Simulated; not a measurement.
A set of cells, compared by their density of states at the Fermi level.

Cell A: Zn (hcp, P6₃/mmc), 2 atoms in the cell, k-point mesh 30×30×12 on the run's own vectors.
```xyz
2
Lattice="2.6465 0.0000 0.0000 -1.3233 2.2919 0.0000 0.0000 0.0000 5.0263" Properties=species:S:1:pos:R:3 pbc="T T T"
Zn     0.0000     1.5280     3.7698
Zn     1.3233     0.7640     1.2566
```

Cell B: Zn (hcp, P6₃/mmc), 2 atoms in the cell, strained: lattice held at the given values, k-point mesh 19×19×10 on the run's own vectors.
```
CELL_PARAMETERS angstrom
      2.78131     0.00000     0.00000
     -1.39066     2.40869     0.00000
      0.00000     0.00000     4.54189
ATOMIC_POSITIONS crystal
  Zn 0.00000 0.00000 0.00000
  Zn 0.33333 0.66667 0.50000
```

Computed with an electronic-structure code (plane waves, PAW), its PAW set soft_1, cutoff 420 eV. The structures are at rest with PBE, within the held lattices. Neutral cells; Fermi-Dirac smearing of at most 0.10 eV in the solids, energies taken to zero width. A dispersion term ran beside these levels; it doesn't touch the electrons. Both spins, broadened by a Gaussian of 0.2 eV on the run's mesh.

What does PBE give for the density of states at the Fermi level of each cell (states/eV per atom)?


```
cell   PBE
----  ----
A     0.21
B     0.32
```

With PBE the value of B exceeds that of A by 0.11 states/eV per atom.

The program is a code for electronic structure.
